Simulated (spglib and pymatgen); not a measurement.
## Er5Pt4 in Pnma

```cif
data_Er20Pt16
_chemical_formula_sum 'Er20 Pt16'
_space_group_name_H-M_alt 'Pnma'
_space_group_IT_number 62
_space_group_name_Hall '-P 2ac 2n'
_cell_length_a 7.40376
_cell_length_b 14.38798
_cell_length_c 7.48532
_cell_angle_alpha 90.000
_cell_angle_beta 90.000
_cell_angle_gamma 90.000
loop_
_atom_site_label
_atom_site_type_symbol
_atom_site_symmetry_multiplicity
_atom_site_Wyckoff_symbol
_atom_site_fract_x
_atom_site_fract_y
_atom_site_fract_z
_atom_site_occupancy
Er1 Er 8 d 0.15109 0.62264 0.33242 1
Er2 Er 8 d 0.00320 0.09297 0.17972 1
Er3 Er 4 c 0.18748 0.25000 0.48895 1
Pt1 Pt 8 d 0.18733 0.04077 0.53310 1
Pt2 Pt 4 c 0.05301 0.25000 0.88899 1
Pt3 Pt 4 c 0.32462 0.25000 0.14310 1
```

Question: Decompose the zone-centre vibrations into irreducible representations and say which are IR or Raman active.

Answer: Point group mmm, 36 atoms in the primitive cell, 108 modes. Γ = 15Ag + 12B1g + 15B2g + 12B3g + 12Au + 15B1u + 12B2u + 15B3u. Acoustic: B1u + B2u + B3u. IR active: 14B1u + 11B2u + 14B3u. Raman active: 15Ag + 12B1g + 15B2g + 12B3g. Silent: 12Au. (Labels as in phonopy's character tables, standard setting.)

Structure: Materials Project mp-1195885, relaxed with DFT. Worked out with spglib and pymatgen to 0.01 Å.
